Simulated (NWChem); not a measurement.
Species: CH$_{3}$F$_{3}$Hf; SMILES [F][Hf]([CH3])([F])[F]

All runs: NWChem. Medium grid unless said otherwise, to which SCAN and Minnesota functionals are sensitive. Coordinates come from a PBE0/def2-SVP optimisation. No frequency run checked for a minimum. def2 effective core potentials on Hf; no spin-orbit coupling.

For level PBE/def2-SVP:

- highest occupied level (eV): -7.14
- orbital gap (eV): 5.56
- dipole (D): 1.02

### Question
What are these values for level M05-2X/def2-SVP?

### Answer
The highest occupied level (eV) is -9.89 and the orbital gap (eV) is 10.26. The dipole (D) comes out as 1.18.
